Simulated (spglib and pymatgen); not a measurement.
## CrCoO4: a form to analyse

```cif
data_Co4Cr4O16
_chemical_formula_sum 'Cr4 Co4 O16'
_space_group_name_H-M_alt 'Cmcm'
_space_group_IT_number 63
_space_group_name_Hall '-C 2c 2'
_cell_length_a 5.43415
_cell_length_b 7.96922
_cell_length_c 5.86854
_cell_angle_alpha 90.000
_cell_angle_beta 90.000
_cell_angle_gamma 90.000
loop_
_atom_site_label
_atom_site_type_symbol
_atom_site_symmetry_multiplicity
_atom_site_Wyckoff_symbol
_atom_site_fract_x
_atom_site_fract_y
_atom_site_fract_z
_atom_site_occupancy
Cr1 Cr 4 c 0.00000 0.64102 0.25000 1
Co1 Co 4 a 0.00000 0.00000 0.00000 1
O1 O 8 f 0.00000 0.23580 0.52613 1
O2 O 8 g 0.23412 0.01931 0.25000 1
```

Problem. Which lines does a powder of this crystal give with Cu Kα radiation (λ = 1.54184 Å)?

Solution. Simulated powder pattern, Cu Kα, λ = 1.54184 Å (kinematic, ideal powder, no thermal factors, no anomalous dispersion; the 30 strongest lines at most, above 1 %, up to 2θ = 90°):

```
2θ (°)  d (Å)  I/Imax (%)    hkl
------  -----  ----------  -----
19.77   4.490          32  (110)
22.31   3.985          26  (020)
24.97   3.566          69  (111)
27.05   3.297          46  (021)
32.97   2.717          50  (200)
36.58   2.456         100  (112)
37.69   2.387          54  (130)
43.15   2.097          13  (221)
45.50   1.994          13  (202)
45.53   1.992         6.9  (040)
51.24   1.783          21  (222)
52.08   1.756         7.0  (023)
54.23   1.691         7.0  (311)
55.77   1.648          18  (042)
60.54   1.529         9.4  (150)
61.25   1.513          24  (312)
62.01   1.497         9.2  (330)
62.79   1.480         4.6  (151)
63.03   1.475         4.4  (223)
63.40   1.467          13  (004)
66.33   1.409          41  (242)
69.15   1.359         9.9  (400)
69.28   1.356         4.6  (152)
73.33   1.291         7.2  (204)
75.72   1.256         3.4  (421)
76.17   1.250          12  (134)
79.56   1.205         3.6  (153)
80.22   1.197         3.1  (350)
82.49   1.169         3.2  (261)
88.18   1.108         2.9  (352)
```

Coordinates from mp-18788 of the Materials Project (computed, not measured). (spglib and pymatgen; tolerance 0.01 Å.)
